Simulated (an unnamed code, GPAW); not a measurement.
# Atomic orbitals against plane waves on 10 relaxed junctions

How near do orbital bases of three sizes come to a plane-wave transmission?

Set-up. GPAW 26.7.0 in a basis of numerical atomic orbitals with PAW setups; lead and junction are solved self-consistently in repeated cells 9 Å or more across, their Hamiltonian and overlap matrices go into Green's functions with semi-infinite leads (ASE), and T is the Landauer transmission at zero bias, at the junction cell's Fermi level, for one spin or as the mean of both where a run is spin-polarised. The reference is the unnamed code (plane waves, PAW datasets, transmission by matching layers) on the same cell, meshes and smearing; PBE throughout. sz: one function a shell; szp: with polarisation; dzp: two functions a shell with polarisation. All levels use the geometry relaxed with plane waves.

The runs side by side:

| junction | T, plane waves | dzp | szp | sz |
| --- | --- | --- | --- | --- |
| Al chain with one Si atom in line (rebuilt) | 1.31 | 1.31 | 1.3 | 1.35 |
| Ag chain with two Mg atoms in line | 0.961 | 0.957 | 0.963 | 0.969 |
| Fe chain with two Ti atoms in line (rebuilt) (short lead) | 0.535 | 0.564 | 0.339 | 0.272 |
| Ti chain with an O atom bridging one bond (rebuilt) | 0.47 | 0.485 | 0.51 | 0.504 |
| benzene-1,4-dithiol between two Pt chains (rebuilt) | 0.393 | 0.354 | 0.302 | 0.314 |
| furan-2,5-dithiol between two Pd chains (rebuilt) | 0.0647 | 0.0588 | 0.0406 | 0.064 |
| bicyclo[2.2.2]octane-1,4-dithiol between two Au chains (rebuilt) (short lead) | 0.0294 | 0.0259 | 0.0168 | 0.00928 |
| hexatriene-1,6-dithiol between two Cu chains (rebuilt) (short lead) | 0.0188 | 0.0412 | 0.294 | 0.0101 |
| hexatriene-1,6-dithiol between two Pd chains (rebuilt) | 0.0118 | 0.0107 | 0.0108 | 0.02 |
| benzene-1,4-diselenol between two Cu chains (rebuilt) (short lead) | 0.00859 | 0.00845 | 0.0097 | 0.00343 |

**Answer.** Within 10 % of the plane-wave T lie 8 of 10 junctions in dzp, 4 of 10 junctions in szp and 4 of 10 junctions in sz. The median miss is 7.3 % (dzp), 18.0 % (szp) and 33.2 % (sz). The dzp basis is farthest off for hexatriene-1,6-dithiol between two Cu chains (rebuilt) (short lead) (0.0412 against 0.0188). Each added layer of the basis lowers the median miss. For the 5 junctions with T under 0.1 dzp misses by a median 9 %, for the others by 3 %.

Caveats: The two programs also differ in their PAW data, so part of each miss isn't the basis. T at one energy is a hard test where a resonance or band edge lies near. Spin-orbit coupling is left out, which matters for the heavier atoms here. Junctions whose dzp lead is shut at the Fermi level or whose end layer misses the lead by over 0.25 eV were left out, as were those with T under 1e-4 or a step of over 50 meV between the plane-wave lead's periods. Short lead: that step is over 25 meV, more than the program accepts, so the reference itself is in doubt. Rebuilt: atoms moved over 0.6 Å on relaxing, so the name is that of the start and the chain may have broken.

Measured cost of this study's runs, whether or not they are used above, on shared hosts:

| program | run | level | formula | atoms | k-mesh | cutoff | hardware | runs | wall time |
| --- | --- | --- | --- | --- | --- | --- | --- | --- | --- |
| unnamed code | SCF and transmission | PBE | Al14Si | 15 | 1×1×2 | 420 eV | 4 threads of Arm Neoverse V1 | 1 | 40 s |
| unnamed code | SCF and transmission | PBE | various | 16 to 28 | 1×1×2 | 420 eV | 4 threads of Arm Neoverse V2 | 4 | 95 s to 2.3 h each |
| unnamed code | SCF and transmission | PBE, spin-polarised | TiFe6 | 14 | 1×1×3 | 420 eV | 4 threads of Arm Neoverse V1 | 1 | 22 min |
| unnamed code | SCF and transmission | PBE | H6Au6C4S | 34 | 1×1×2 | 420 eV | 4 threads of Intel Xeon 6975P-C (Granite Rapids) | 1 | 3.1 h |
| unnamed code | SCF and transmission | PBE | Cu6H3C3S | 26 | 1×1×2 | 420 eV | 4 threads of Intel Xeon Platinum 8488C (Sapphire Rapids) | 1 | 6.1 min |
| unnamed code | SCF and transmission | PBE | H3Pd8C3S | 30 | 1×1×2 | 420 eV | 4 threads of Intel Xeon Platinum 8175M at 2.50GHz (Skylake/Cascade Lake) | 1 | 2.4 h |
| unnamed code | SCF and transmission | PBE | Cu6H2C3Se | 24 | 1×1×3 | 420 eV | 4 threads of AMD EPYC 9R45 (Zen 5) | 1 | 57 min |
